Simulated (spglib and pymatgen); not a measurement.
A powder of KPrO2 is trigonal.

Simulated powder pattern, Cu Kα, λ = 1.54184 Å (kinematic, ideal powder, no thermal factors, no anomalous dispersion; the 18 strongest lines at most, above 1 %, up to 2θ = 90°):

```
2θ (°)  I/Imax (%)
------  ----------
14.20           75
28.57           32
28.63           29
29.77           71
34.18          100
37.18           12
44.34           16
48.37           32
49.84           33
52.09           17
57.18           14
58.49           23
59.14           10
61.82           16
71.99          9.1
80.91          8.7
81.03           12
83.27           13
```

### Question
What lattice and cell parameters give these lines?

### Answer
Centring R, a = 3.659 Å, b = 3.659 Å, c = 18.708 Å, α = 90.00°, β = 90.00°, γ = 120.00°. Lines: 14.20° (0003), 28.57° (1 0 -1 1), 28.63° (0006), 29.77° (0 1 -1 2), 34.18° (1 0 -1 4), 37.18° (0 1 -1 5), 44.34° (1 0 -1 7), 48.37° (0 1 -1 8), 49.84° (1 1 -2 0), 52.09° (1 1 -2 3), 57.18° (1 0 -1 10), 58.49° (1 1 -2 6), 59.14° (2 0 -2 2), 61.82° (0 2 -2 4), 71.99° (2 0 -2 8), 80.91° (1 2 -3 2), 81.03° (1 1 -2 12), 83.27° (2 1 -3 4). The structure behind the pattern has space group R-3m, hexagonal axes (No. 166); the lines alone need not fix it.

The structure is the DFT-relaxed one (GGA, GGA+U or r2SCAN) of Materials Project entry mp-4519. Worked out with spglib and pymatgen to 0.01 Å.
